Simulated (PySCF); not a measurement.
Gas-phase reaction: Al(OH)₃ + 2 C₄H₈ (isobutene) → AlH(CH₃)₂ + 3 CH₃OH + 3 C

Computed with PySCF and rigid-rotor harmonic-oscillator thermochemistry at 1 bar. † marks an energy on the PBE0/def2-TZVP geometry and frequencies; other levels use their own. MP2 and CCSD(T) freeze the core. 6-31G* has spherical d functions here. Open shells (unrestricted): C (multiplicity 3); the rest are closed-shell singlets. Spin-orbit splitting is ignored; it lowers the true energy and changes the entropy of C. Al(OH)₃, AlH(CH₃)₂: computed as isolated molecules; such fragments, hydroxides, amides, oligomers or adducts are transient or little studied in the gas. MP2 isn't extrapolated to the basis-set limit. CCSD(T) isn't extrapolated to the basis-set limit.

```json
[
 {"level": "BLYP/def2-TZVP†", "ΔH°(298 K), kJ": "___"},
 {"level": "CCSD(T)/def2-SVP†", "ΔH°(298 K), kJ": "2472"},
 {"level": "HF/6-31G*", "ΔH°(298 K), kJ": "1935"},
 {"level": "MP2/def2-SVP†", "ΔH°(298 K), kJ": "2577"},
 {"level": "MP2/def2-TZVPP†", "ΔH°(298 K), kJ": "___"},
 {"level": "PBE/def2-SVP", "ΔH°(298 K), kJ": "___"},
 {"level": "PBE/def2-TZVP†", "ΔH°(298 K), kJ": "2627"},
 {"level": "PBE0/def2-SVP†", "ΔH°(298 K), kJ": "2597"},
 {"level": "ωB97M-V/def2-TZVP†", "ΔH°(298 K), kJ": "___"}
]
```

**Question.** Fill in the missing entries.

**Answer.** 
- BLYP/def2-TZVP†, ΔH°(298 K), kJ: 2504
- MP2/def2-TZVPP†, ΔH°(298 K), kJ: 2614
- PBE/def2-SVP, ΔH°(298 K), kJ: 2652
- ωB97M-V/def2-TZVP†, ΔH°(298 K), kJ: 2556
